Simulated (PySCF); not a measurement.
A series of substituents X on one scaffold: SiH2(OH)-X. Isolated molecules, 0 K electronic values unless said otherwise. One relaxed conformer stands for each flexible species; it need not be the lowest. Strings in code marks are SMILES.

Calculation: PBE0-D4/def2-TZVP (PySCF). Delta-SCF ions had no search for a lower state. Excitations are Tamm–Dancoff values on a coarser integration grid. The basis has no diffuse functions, so Rydberg states are missing or too high.

| species | HOMO (eV) | S1 excitation (TDA) (eV) | vertical ionisation energy (Delta-SCF) (eV) |
|---|---|---|---|
| X = fluoro (`F[SiH2]O` (H–O–Si–F torsion 72°)) | -9.33 | 8.18 | 11.90 |
| X = methoxy | -8.15 | ___ | 10.36 |
| X = vinyl (`C=C[SiH2]O` (C–C–Si–O torsion -6°, C–Si–O–H torsion -73°)) | ___ | 6.49 | 10.11 |
| X = boryl (`[SiH2](B)O`) | ___ | 3.94 | 10.20 |

Task: Complete the blanks.

Result: 
- X = methoxy, S1 excitation (TDA) (eV): 7.35
- X = vinyl (`C=C[SiH2]O` (C–C–Si–O torsion -6°, C–Si–O–H torsion -73°)), HOMO (eV): -7.96
- X = boryl (`[SiH2](B)O`), HOMO (eV): -7.95
